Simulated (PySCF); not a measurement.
Gas-phase reaction: 3 GaH₂Cl + 2 O₂ = Ga₂O + GaCl₃ + 3 H₂O

Energies from PySCF (xtb for GFN2), thermal terms from the rigid-rotor harmonic-oscillator model, ideal gas at 1 bar. † marks an energy on the PBE0/def2-TZVP geometry and frequencies; other levels use their own. MP2 freezes the core. Open shells (unrestricted): O₂ (multiplicity 3); the rest are closed-shell singlets. GFN2 has no spin-polarisation term. B3LYP is the form with VWN-RPA correlation. Ga: all electrons, no relativistic terms. GaH₂Cl: computed as isolated molecules; such fragments, hydroxides, amides, oligomers or adducts are transient or little studied in the gas. MP2 isn't extrapolated to the basis-set limit; its ΔH°(298 K) is -949.5 kJ in def2-SVP and -1068.0 kJ in def2-TZVPP. The harmonic model lacks anharmonicity and excited electronic states, which grow with temperature; levels with a mode under 35 cm⁻¹ are left out. Soft modes under 120 cm⁻¹ make the harmonic entropy rough for Ga₂O.

ΔH° and ΔS° at 298 K: B3LYP/def2-TZVP† -960 kJ, -24 J/K; GFN2-xTB -1516 kJ, -35 J/K; MP2/def2-TZVPP† -1068 kJ, -24 J/K; PBE0/def2-TZVP -932 kJ, -24 J/K; ωB97M-V/def2-TZVP† -984 kJ, -24 J/K.

Q: With the heat capacities included, give log10 K (1 bar) at 500, 800, 1000, 1800, 2000 K from B3LYP/def2-TZVP†, GFN2-xTB, MP2/def2-TZVPP†, PBE0/def2-TZVP, ωB97M-V/def2-TZVP†.

A: 
| T (K) | B3LYP/def2-TZVP† | GFN2-xTB | MP2/def2-TZVPP† | PBE0/def2-TZVP | ωB97M-V/def2-TZVP† |
|---|---|---|---|---|---|
| 500 | 99.0 | 156.5 | 110.3 | 96.1 | 101.5 |
| 800 | 61.4 | 97.1 | 68.5 | 59.6 | 63.0 |
| 1000 | 48.9 | 77.2 | 54.5 | 47.4 | 50.1 |
| 1800 | 26.2 | 41.5 | 29.4 | 25.4 | 26.9 |
| 2000 | 23.4 | 37.0 | 26.2 | 22.7 | 24.0 |
